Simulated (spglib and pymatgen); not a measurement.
```cif
data_Co4Si4Y2
_chemical_formula_sum 'Y2 Co4 Si4'
_space_group_name_H-M_alt 'I4/mmm'
_space_group_IT_number 139
_space_group_name_Hall '-I 4 2'
_cell_length_a 3.85386
_cell_length_b 3.85386
_cell_length_c 9.71136
_cell_angle_alpha 90.000
_cell_angle_beta 90.000
_cell_angle_gamma 90.000
loop_
_atom_site_label
_atom_site_type_symbol
_atom_site_symmetry_multiplicity
_atom_site_Wyckoff_symbol
_atom_site_fract_x
_atom_site_fract_y
_atom_site_fract_z
_atom_site_occupancy
Y1 Y 2 a 0.00000 0.00000 0.00000 1
Co1 Co 4 d 0.00000 0.50000 0.25000 1
Si1 Si 4 e 0.00000 0.00000 0.37050 1
```

### Question
List the strongest reflections for neutron radiation (λ = 1.5401 Å).

### Answer
Simulated powder pattern, neutron, λ = 1.5401 Å (kinematic, ideal powder, no thermal factors, coherent scattering alone; the 30 strongest lines at most, above 1 %, up to 2θ = 90°):

```csv
2θ (°),d (Å),I/Imax (%),hkl
18.25,4.856,2.5,(002)
24.83,3.582,4.3,(101)
32.83,2.725,37,(110)
36.20,2.479,100,(103)
36.98,2.428,2.4,(004)
37.81,2.376,70,(112)
47.11,1.927,70,(200)
50.28,1.813,8.5,(114)
50.93,1.791,1.5,(202)
52.72,1.734,42,(105)
53.97,1.697,2.1,(211)
56.82,1.619,1.0,(006)
60.82,1.521,83,(213)
61.35,1.509,4.1,(204)
67.19,1.392,36,(116)
68.83,1.363,39,(220)
73.36,1.289,52,(215)
76.83,1.239,2.7,(206)
78.38,1.219,18,(310)
78.74,1.214,16,(008)
80.32,1.194,29,(303)
80.79,1.188,2.9,(224)
81.30,1.182,43,(312)
87.97,1.109,16,(118)
89.98,1.089,7.8,(314)
```

Coordinates from mp-5129 of the Materials Project (computed, not measured). (spglib and pymatgen; tolerance 0.01 Å.)
